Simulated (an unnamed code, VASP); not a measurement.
## TiCuP in two plane-wave programs

One calculation is typed for both programs; each brings its own data sets. How far apart do they land? The cell is generated by rule, not measured, and may not be a known phase. The two relaxations start from unlike cells of this crystal (the structure described is the unnamed code's start), so only their ends are compared.

Program: the unnamed code. Level of theory: plane waves, with VASP 6.6.1 beside it; PBEsol. Results are calculated unless marked as measured.

The structure was built from a prototype and need not be the compound's stable phase.

**1. The structure**

The structure is trigonal, space group P3m1 (No. 156). Conventional cell: a = 3.647 Å, b = 3.647 Å, c = 5.913 Å, α = 90.00°, β = 90.00°, γ = 120.00°. Ti has 3 P at 2.49 Å nearest. Nearest to Cu lie 1 P at 2.39 Å. Nearest to P lie 1 Cu at 2.39 Å and 3 Ti at 2.49 Å. Farther neighbours are not listed.

**2. The unnamed code: relaxation of cell and atoms, PBEsol**

The unnamed code runs on its default PAW (the set named soft_2) files.

The relaxed volume is the usual yardstick between codes: in a stiff, nearly cubic crystal its relative difference is about their pressure difference at one cell divided by the bulk modulus.

Contents of input.yaml:

```yaml
crystal:
  lattice:
    - [3.64674, 0.0, 0.0]
    - [-1.82337, 3.15817, 0.0]
    - [0.0, 0.0, 5.91312]
  atoms:
    - { symbol: Ti, position: [0.0, 0.0, 0.0] }
    - { symbol: Cu, position: [0.3333333333, 0.6666666667, 0.631] }
    - { symbol: P, position: [0.3333333333, 0.6666666667, 0.226] }
kpoints:
  mp_grid: { grid: [6, 6, 4] }
hamiltonian:
  xc: pbesol
scf:
  occupations: { method: gaussian, width: 0.1 }
output:
  forces: true
  stress: true
  eigenvalues: true
relax:
  adjacent_minimum: "off"
  f_tol: 0.05
  max_steps: 80
  cell: { stress_tol: 0.5 }
```

Command:

```bash
dft run input.yaml --threads 8 --pin off --max-ram 14336MiB --backend cpu --events-out ev --progress --plain --runs-dir out
```

Numbers of over 12 decimals in the logs are rounded to 6 here.

The program printed:

```text
The last accepted step is kept in <dir> (removed where the run ends without a failure and the disk answers)
Engine: dft, aarch64-unknown-linux-gnu
Pseudopotentials: kind: paw
Pseudopotential: Ti, paw, valence charge 12, recommended cutoff 420 eV (normal), Ti.paw
Pseudopotential: Cu, paw, valence charge 19, recommended cutoff 420 eV (normal), Cu.paw
Pseudopotential: P, paw, valence charge 5, recommended cutoff 420 eV (normal), P.paw
Functional definition: PBEsol
  exchange = pbesol_x
  correlation = pbesol_c
Crystal: 3 atoms, lattice volume = 68.102 Å³
Basis set: ecut = 420 eV, 1315 PW (Γ), exchange–correlation on 50×50×80 points (8 copies of the dense FFT grid, shifted against one another)
Bands: 22, of which v1, the nominal top of the filled ones, is band 18 counted from 1 (17 counted from 0)
Symmetry: 6 space group operations
Space group: P3m1 (ITA 156), of the structure as read, at distance tolerance 4.1e-5 Å
k-points: 24 of 144 (time reversal used)
Non-local potential: Ti, projectors of the file, l = 0: 3, l = 1: 2, l = 2: 3, l = 3: 1
Non-local potential: Cu, projectors of the file, l = 0: 3, l = 1: 2, l = 2: 3, l = 3: 1
Non-local potential: P, projectors of the file, l = 0: 2, l = 1: 2, l = 2: 2
PAW form: soft (Blöchl's): semilocal exchange-correlation on the pseudo side does not see the compensation charge
PAW frozen core: Ti, regenerated for the run's functional, and the local potential with it (the file was generated under x = pbe(κ = 0.804, μ = 0.219515), c = pbe(β = 0.066725))
PAW frozen core: Cu, regenerated for the run's functional, and the local potential with it (the file was generated under x = pbe(κ = 0.804, μ = 0.219515), c = pbe(β = 0.066725))
PAW frozen core: P, regenerated for the run's functional, and the local potential with it (the file was generated under x = pbe(κ = 0.804, μ = 0.219515), c = pbe(β = 0.066725))
PAW one-centre angular grid: Ti, 590 points (default); XC on 64 Gauss nodes
PAW one-centre angular grid: Cu, 590 points (default); XC on 64 Gauss nodes
PAW one-centre angular grid: P, 110 points (default); XC on 64 Gauss nodes
Initial density: superposition of atomic densities (neutral atoms: chi_scale 0, normalization atom), corrected by the library's trained network
Initial wavefunctions: pseudopotential atomic-orbital guess
Functional: x = pbesol(κ = 0.804, μ = 0.123457), c = pbesol(β = 0.046)
SCF iter   1: F=—  HF=-9801.883670 eV  |F-HF|=—  |Δ(HF+E_count)|=         —  Δρ=1.05e-2  dr2=7.11e-2  ethr=1.77e-3  ⟨swp⟩=5.5  Hψ=2180  notcnv=0
preconditioner: auto → LDOS  [metal: Δε(μ)=0.010 eV  Ē_g=4.054 eV  σ=0.100 eV  W_gap=0.05  n_scr=22 (ndim 8)  ℏωp=20.1 eV  f_vac=0.012  D(μ)=1.16/eV (n_scr^D=2)  β→1.0]
SCF iter   2: F=—  HF=-9801.930406 eV  |F-HF|=—  |Δ(HF+E_count)|=   4.67e-2  Δρ=2.51e-2  dr2=3.59e-1  ethr=1.97e-4  ⟨swp⟩=2.2  Hψ=1252  notcnv=0  recentre
preconditioner: auto → Kerker (q_TF=auto, 2.453 Å⁻¹)  [metal: Δε(μ)=0.009 eV  Ē_g=4.299 eV  σ=0.100 eV  W_gap=0.05  n_scr=22 (ndim 8)  ℏωp=20.1 eV  f_vac=0.007  D(μ)=1.18/eV (n_scr^D=2)  β→0.5]
SCF iter   3: F=—  HF=-9801.872475 eV  |F-HF|=—  |Δ(HF+E_count)|=   5.79e-2  Δρ=2.54e-3  dr2=4.22e-3  ethr=1.97e-4  ⟨swp⟩=2.1  Hψ=1057  notcnv=0
SCF iter   4: F=—  HF=-9801.871933 eV  |F-HF|=—  |Δ(HF+E_count)|=   5.42e-4  Δρ=6.59e-4  dr2=2.97e-4  ethr=1.17e-5  ⟨swp⟩=2.0  Hψ=921  notcnv=0
SCF iter   5: F=—  HF=-9801.871949 eV  |F-HF|=—  |Δ(HF+E_count)|=   1.59e-5  Δρ=3.76e-4  dr2=1.06e-4  ethr=8.24e-7  ⟨swp⟩=2.0  Hψ=745  notcnv=0
SCF iter   6: F=—  HF=-9801.871936 eV  |F-HF|=—  |Δ(HF+E_count)|=   1.30e-5  Δρ=1.67e-4  dr2=1.53e-5  ethr=2.93e-7  ⟨swp⟩=2.0  Hψ=692  notcnv=0
SCF iter   7: F=—  HF=-9801.871939 eV  |F-HF|=—  |Δ(HF+E_count)|=   2.58e-6  Δρ=4.22e-5  dr2=1.17e-6  ethr=4.25e-8  ⟨swp⟩=2.0  Hψ=715  notcnv=0
SCF iter   8: F=—  HF=-9801.871938 eV  |F-HF|=—  |Δ(HF+E_count)|=   7.68e-8  Δρ=9.40e-6  dr2=1.15e-7  ethr=3.26e-9  ⟨swp⟩=2.0  Hψ=704  notcnv=0
SCF iter   9: F=-9801.871938 eV  HF=-9801.871939 eV  |F-HF|=1.05e-7  |Δ(HF+E_count)|=   1.22e-8  Δρ=1.16e-5  dr2=8.15e-8  ethr=2.78e-10  ⟨swp⟩=6.1  Hψ=2242  notcnv=0
SCF 1 converged in 9 iterations: F = -9801.871938 eV  dr2 = 8.15e-8
  greatest PAW one-centre occupation: 1.000 electrons in one spin orbital (limit 2), on the Cu atom at site 1 (counted from 0), in its partial waves of l = 0
relax step   1: F+E_penalty+E_count = -9801.87193840 eV  Δ(F+E_penalty+E_count) = +0.000e0 eV  max|allowed force component| = 5.699e-1 eV/Å  Δτ_max = 0.0000 Å  P = -13.402 GPa  Ω = 68.102 Å³  (9 SCF iters, dr2 threshold 1.00e-7 eV, accepted)
[...]
relax step   3: F+E_penalty+E_count = -9802.69900202 eV  Δ(F+E_penalty+E_count) = -2.443e-1 eV  max|allowed force component| = 3.578e-1 eV/Å  Δτ_max = 0.0850 Å  P = -0.167 GPa  Ω = 52.342 Å³  energy of the carried Pulay correction = +2.941e-3 eV  (9 SCF iters, dr2 threshold 3.00e-7 eV, accepted)
[...]
relax step   4: F+E_penalty+E_count = -9802.70761907 eV  Δ(F+E_penalty+E_count) = -8.617e-3 eV  max|allowed force component| = 7.201e-2 eV/Å  Δτ_max = 0.0394 Å  P = +0.071 GPa  Ω = 52.090 Å³  energy of the carried Pulay correction = +2.994e-3 eV  (6 SCF iters, dr2 threshold 3.00e-7 eV, accepted)
[...]
relax step   5: F+E_penalty+E_count = -9802.70862304 eV  Δ(F+E_penalty+E_count) = -1.004e-3 eV  max|allowed force component| = 1.166e-2 eV/Å  Δτ_max = 0.0019 Å  P = -0.054 GPa  Ω = 52.031 Å³  energy of the carried Pulay correction = +3.007e-3 eV  (6 SCF iters, dr2 threshold 3.00e-7 eV, accepted)
[...]
relax step   6: F+E_penalty+E_count = -9802.70584241 eV  Δ(F+E_penalty+E_count) = +2.781e-3 eV  max|allowed force component| = 1.052e-2 eV/Å  Δτ_max = 0.0000 Å  P = -0.064 GPa  Ω = 52.031 Å³  stress off target by 1.79e-1 GPa  SCF on the basis re-selected at this cell (its energy is not comparable with the rows above)  (6 SCF iters)
basis re-selected at this cell: Δ(F+E_penalty+E_count) = +2.781e-3 eV, ΔP = -0.010 GPa vs the last step (what re-selecting the basis moved, of the pressure what is left beyond the Pulay correction that the steps carried, after the strain that the cell walked since its last selection, with what the two solves' SCF thresholds leave and, on support functions, any second-order correction that the steps lacked; it is no measure of the basis error at this ecutwfc). The dense FFT grid was sized anew with the basis: this SCF ran on 24×24×36 points, the steps before it on 25×25×40, so part of this shift can come from that change (see relax.cell in the input reference). [rest of the remark cut]
SCF converged after 6 iterations
Free energy (F): -9802.705842 eV
Harris-Foulkes:  -9802.705842 eV  (|F-HF|=6.33e-10)
Internal energy: -9802.702655 eV  (E = F + TS)
E sigma→0 (E₀):  -9802.704248 eV
Entropy (-TS):   -0.003188 eV (-1.063 meV/atom)
Fermi energy:    10.218115 eV
--- Per-component energies (eV) ---
  E_band       = -655.942594
  E_kinetic    = 644.178674
  E_local      = -6584.980728  (includes V_loc(G=0)·N_el)
  E_nonlocal   = 434.985007
  E_hartree    = 2887.374957
  E_xc         = -246.261617
  E_vxc        = -296.922318  (∫ρ·V_xc dr)
  E_paw        = -3203.243760  (= ΣΔE_a)
  E_vpaw       = -627.950950  (= ΣTr[D̂ρ^β])
  E_aug_tail   = 0.000373  (compensation charges beyond the density's cutoff)
  E_ewald      = -3735.147243
  E_core_change = 0.391683  (= ΣΔE_core)
  E_smearing   = -0.003188  (= −TS)
  E_closure    = -0.000000  (closes the sum)
  Σ components = -9802.705842   (vs F -9802.705842, Δ=0.00e0)
--- Forces (eV/Å), atoms counted from 1 ---
  atom   1  Ti     0.00000000    -0.00000000     0.00083690
  atom   2  Cu    -0.00000000     0.00000000     0.00967884
  atom   3  P      0.00000000    -0.00000000    -0.01052333
  max |Σ_I F_I| component: 7.59e-6 eV/Å
--- Stress (GPa, compression-positive) ---
       -0.179219      -0.000000      -0.000000
       -0.000000      -0.179219       0.000000
       -0.000000       0.000000       0.164946
  P = ⅓ Tr σ = -0.0645 GPa (-0.645 kbar)
--- Band table (eV; the first three rows and the last of 24) ---
  k-point 0: bands = [... 14 lower, 7.4514, 7.4514, 9.2967, 9.2967, 11.4798, 11.4798, 11.8973, 14.7959]
  k-point 1: bands = [... 14 lower, 7.4347, 8.7023, 9.3985, 9.3985, 11.4338, 11.4338, 11.8204, 14.7508]
  k-point 2: bands = [... 14 lower, 7.4180, 9.5051, 9.5051, 9.9634, 11.3804, 11.3804, 11.6427, 14.7060]
  k-point 23: bands = [... 14 lower, 7.5047, 8.3416, 8.6121, 10.0744, 10.3374, 11.4213, 12.6783, 12.9054]
--- Relaxed structure (5 steps of the walk, 5 accepted, 1 SCFs on fresh bases) ---
  F+E_penalty+E_count = -9802.70584241 eV   max|allowed force component| = 1.052e-2 eV/Å   (the final SCF, on the basis selected at the relaxed cell)
  cell:  # Å, volume = 52.0310 Å³
    - [3.342612, -1.1255009118011862e-17, -7.045648184666202e-17]
    - [-1.671306, 2.894787, 3.522824092333101e-17]
    - [-1.1424384455825013e-16, 0, 5.377241]
  atoms:
    - { symbol: Ti, position: [-3.4626240855447424e-18, -3.700743415524894e-17, -0.019235] }
    - { symbol: Cu, position: [0.333333, 0.666667, 0.643898] }
    - { symbol: P, position: [0.333333, 0.666667, 0.232337] }
```

The job ended after 3.9 s (8 threads of Arm Neoverse V2, shared host; peak memory 0.48 GiB).

(Part 1 of 2 ends here.)

[Lines on the potential files, build, host, timing and source positions are cut from VASP's logs without a mark.]

[Logs are printed without paths, hosts, clocks, repeated set-up lines and the standing remarks that a program may print on its own settings, such as how far it seeks lower states.]

[Hosts, paths, dates, database ids (printed as entryN), source tags and the programs' standing remarks are cut or masked in the printed files.]

[VASP runs that did not converge can be left out without a line of their own.]
